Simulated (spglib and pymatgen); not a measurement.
Space group P-62m (No. 189); a = b = 7.7515 Å, c = 4.7715 Å, α = β = 90.00°, γ = 120.00°

```csv
atom,site,symmetry,x,y,z
Pr,3f,m2m,0.0000,0.5750,0.0000
Mg,3g,m2m,0.7566,0.7566,0.5000
Tl,2d,-6..,0.3333,0.6667,0.5000
Tl,1a,-62m,0.0000,0.0000,0.0000
```

Question: What layers does a cut along (101) meet, and what is the surface unit cell?

Answer: Surface mesh 7.752 Å × 9.102 Å, angle 115.2°, area 63.84 Å². The stacking repeats (up to a lateral shift) every 3.889 Å. Layers (atoms within 0.1 Å grouped), per mesh:

| layer | height (Å) | atoms | gap to next (Å) |
|---|---|---|---|
| 1 | 0.00 | Mg | 0.35 |
| 2 | 0.35 | Tl | 0.65 |
| 3 | 1.00 | Pr Tl | 0.65 |
| 4 | 1.65 | Tl | 0.35 |
| 5 | 2.00 | Mg | 0.66 |
| 6 | 2.65 | Pr | 0.29 |
| 7 | 2.94 | Mg | 0.29 |
| 8 | 3.23 | Pr | 0.66 |

Coordinates from mp-1205937 of the Materials Project (computed, not measured). (spglib and pymatgen; tolerance 0.01 Å.)
